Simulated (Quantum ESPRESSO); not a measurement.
# K2LiYCl6 (changed cell): field gradients at the nuclei

```xyz
10
Lattice="0.0000 5.1492 5.3053 5.1492 0.0000 5.3053 5.1492 5.1492 0.0000" Properties=species:S:1:pos:R:3 pbc="T T T"
K      7.7238     7.7238     7.9579
K      2.5746     2.5746     2.6526
Li     5.1492     5.1492     5.3053
Y      0.0000     0.0000     0.0000
Cl     2.6195     5.1492     5.3053
Cl     7.6789     5.1492     5.3053
Cl     5.1492     2.6195     5.3053
Cl     5.1492     7.6789     5.3053
Cl     5.1492     5.1492     2.6365
Cl     5.1492     5.1492     7.9740
```
The cell was made here from a computed Materials Project entry: strained by +2 % along the cube axis and by -1 % across it, atoms relaxed (PBE without dispersion, pw.x of a modified build of Quantum ESPRESSO, symmetry kept). The parent is K2LiYCl6 in Fm-3m; whether this form has been observed was not checked. Stability against distortions was not tested. The run has no spin polarisation.

Computed: field gradients by a PBE PAW density (pw.x of Quantum ESPRESSO, JTH datasets) with the all-electron reconstruction of Petrilli and co-workers, 25 Ha, k-mesh 4×4×4 through Γ.

```
site                    site symmetry  Vzz (10²¹ V/m²)   η_Q       ∣C_Q∣ (MHz)
----------------------  -------------  ---------------  ----  ----------------
K (atoms 1, 2)                   -4m2        under 0.2     –  under 0.27 (³⁹K)
Li (atom 3)                     4/mmm        under 0.2     –  under 0.19 (⁷Li)
Y (atom 4)                      4/mmm             0.51  0.00                 –
Cl1 (atoms 5, 6, 7, 8)            m2m             4.12  0.13       8.15 (³⁵Cl)
Cl2 (atoms 9, 10)                 4mm             3.87  0.00       7.64 (³⁵Cl)
```

Quadrupole moments taken as inputs (sizes, barn, from the tables of PySCF and pymatgen): ³⁹K 0.0585, ⁷Li 0.0401, ³⁵Cl 0.0817.

Principal values are ordered |Vxx| ≤ |Vyy| ≤ |Vzz|, η = (Vxx − Vyy)/Vzz, and C_Q = eQVzz/h is given by its size. Cores are frozen. Against all-electron runs on small test molecules, this scheme's |Vzz| missed by −3 to −9 % on Cl. Y had no test against all-electron runs.
